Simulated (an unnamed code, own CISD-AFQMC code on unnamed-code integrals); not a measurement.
H2BNO, SMILES `NB=O` (charge 0, multiplicity 1).

Cartesian coordinates (Å):
```xyz
5

N     -0.5785    -0.0016     0.0187
B      0.8021     0.0023    -0.0251
O      2.0147     0.0056    -0.0634
H     -1.1156    -0.8492     0.0708
H     -1.1227     0.8429    -0.0010
```
Charge 0, spin multiplicity 1.

Frozen-core correlation energies in cc-pVTZ at a geometry from B3LYP-D3(BJ)/def2-TZVP, on an HF energy of -155.30442 Ha (<S^2> = 0.00). Wave-function levels are from the unnamed code, the walk from an own CISD-AFQMC code on the unnamed code integrals (time step 0.005/Ha, trial state from CCSD amplitudes, largest double 0.05).

```json
[
 {"level": "MP2", "correlation energy (mHa)": "-535.2"},
 {"level": "CCSD", "correlation energy (mHa)": "-541.5"},
 {"level": "CCSD(T)", "correlation energy (mHa)": "-564.0"}
]
```

### Question
What correlation energy does phaseless AFQMC give, and where does it lie among these levels?

### Answer
-564.8 ± 0.4 mHa (one standard error). AFQMC minus each level: MP2 -29.6 mHa, CCSD -23.3 mHa, CCSD(T) -0.8 mHa.
